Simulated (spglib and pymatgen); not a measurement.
Film: Cu3SbS4, Pmn2₁ (No. 31), a = 7.5625 Å, b = 6.5266 Å, c = 6.2568 Å, α = β = γ = 90.00°.

Substrate: InP, F-43m (No. 216), a = b = c = 5.9039 Å, α = β = γ = 90.00°; face (110).

Q: How well do low-index faces of Cu3SbS4 match InP (110)? Give a small common cell within about 3 % in length and 1 % in angle.

A: One answer among several that fit: lattice matching after Zur and McGill, cells up to 250 Å², about 3 % in length and 1 % in angle, strain as put on the film; geometry alone, chemistry at the interface ignored.

| film face | film meshes | substrate meshes | area (Å²) | side 1 (Å) | side 2 (Å) | angle (°) | strain 1 (%) | strain 2 (%) |
|---|---|---|---|---|---|---|---|---|
| (100) | 6 | 10 | 246.5 | 14.46 | 17.71 | 74.2 | +2.5 | -2.0 |
| (010) | none | – | – | – | – | – | – | – |
| (001) | none | – | – | – | – | – | – | – |
| (110) | none | – | – | – | – | – | – | – |

InP: Coordinates from mp-20351 of the Materials Project (computed, not measured).

Structure: Materials Project mp-22171, relaxed with DFT. Analysis: spglib and pymatgen, 0.01 Å.
